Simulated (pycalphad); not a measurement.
All values are pycalphad results on the COST 507 light-alloy database (1999) (1 atm), not direct measurements. The database dates from 1999; later assessments differ in places, in temperatures and in the compounds included. Phase fractions are per mole of atoms.

Q: Give the equilibrium state of Al-50.78W (at.%) at 2650 K.

A: 
```
T = 2650.00 K, P = 101325 Pa, N = 1 mol of atoms
G = -188676 J/mol, H = 78139 J/mol, S = 100.69 J/(mol K)  (SER reference)
chemical potentials (J/mol): Al -198759, W -178902
phase             fraction      x(Al)       x(W)
LIQUID              0.7283     0.6550     0.3450
BCC_A2              0.2717     0.0558     0.9442
```

Q: Give the equilibrium state of Al-50.78W (at.%) at 1350 K.

A: 
```
T = 1350.00 K, P = 101325 Pa, N = 1 mol of atoms
G = -73251 J/mol, H = 23094 J/mol, S = 71.37 J/(mol K)  (SER reference)
chemical potentials (J/mol): Al -76328, W -70268
phase             fraction      x(Al)       x(W)
AL4W                0.5454     0.8000     0.2000
BCC_A2              0.4546     0.1229     0.8771
```

Database names, with the compositions (at.%) that they take in these runs: AL4W: Al 80 W 20. BCC_A2 is bcc.
